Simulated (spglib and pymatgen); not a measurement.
TcRu: one structure

Space group P-6m2 (No. 187); a = b = 2.7249 Å, c = 4.3129 Å, α = β = 90.00°, γ = 120.00°

```csv
atom,site,symmetry,x,y,z
Tc,1a,-6m2,0.0000,0.0000,0.0000
Ru,1d,-6m2,0.3333,0.6667,0.5000
```

Question: List the strongest reflections for Cu Kα radiation (λ = 1.54184 Å).

Answer: Simulated powder pattern, Cu Kα, λ = 1.54184 Å (kinematic, ideal powder, no thermal factors, no anomalous dispersion; the 30 strongest lines at most, above 1 %, up to 2θ = 90°):

```json
[
 {"2θ (°)": "38.14", "d (Å)": "2.360", "I/Imax (%)": "25", "hkl": "(1 0 -1 0)"},
 {"2θ (°)": "41.89", "d (Å)": "2.156", "I/Imax (%)": "25", "hkl": "(0002)"},
 {"2θ (°)": "43.73", "d (Å)": "2.070", "I/Imax (%)": "100", "hkl": "(1 0 -1 1)"},
 {"2θ (°)": "57.93", "d (Å)": "1.592", "I/Imax (%)": "14", "hkl": "(1 0 -1 2)"},
 {"2θ (°)": "68.92", "d (Å)": "1.362", "I/Imax (%)": "16", "hkl": "(1 1 -2 0)"},
 {"2θ (°)": "77.79", "d (Å)": "1.228", "I/Imax (%)": "18", "hkl": "(1 0 -1 3)"},
 {"2θ (°)": "81.59", "d (Å)": "1.180", "I/Imax (%)": "2.6", "hkl": "(2 0 -2 0)"},
 {"2θ (°)": "84.03", "d (Å)": "1.152", "I/Imax (%)": "19", "hkl": "(1 1 -2 2)"},
 {"2θ (°)": "85.28", "d (Å)": "1.138", "I/Imax (%)": "14", "hkl": "(2 0 -2 1)"}
]
```

The structure is the DFT-relaxed one (GGA, GGA+U or r2SCAN) of Materials Project entry mp-1217363. Analysis: spglib and pymatgen, 0.01 Å.
